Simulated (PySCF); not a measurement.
Gas-phase reaction: 2 C3H7 (i-propyl) + C3H4 (propyne) = 3 C3H6 (propylene)

Method: PySCF energies plus ideal-gas RRHO corrections (1 bar). 'Table' is the NASA 1993 thermochemical table (part measured, part estimated). † marks an energy on the PBE0/def2-TZVP geometry and frequencies; other levels use their own. 6-31G* has spherical d functions here. Open shells (unrestricted): C3H7 (i-propyl) (multiplicity 2); the rest are closed-shell singlets. B3LYP is the form with VWN-RPA correlation. For this reaction the table lies outside the span of B3LYP, M06-2X, MP2, PBE0, r2SCAN, ωB97M-V, ωB97X-V in their largest bases here; which side is off was not settled. The table's entry may be an old estimate for C3H7 (i-propyl) (not checked at source).

```tsv
level	ΔH°(298 K), kJ
table	-312.0
B3LYP/6-31G*	…
BLYP/def2-TZVP†	…
HF/def2-TZVP†	…
PBE/def2-SVP	-282.4
PBE0/def2-QZVP†	-272.1
LDA/def2-TZVP†	-310.5
```

**Question.** Fill in the missing entries.

**Answer.** 
- B3LYP/6-31G*, ΔH°(298 K), kJ: -282.9
- BLYP/def2-TZVP†, ΔH°(298 K), kJ: -291.0
- HF/def2-TZVP†, ΔH°(298 K), kJ: -204.0
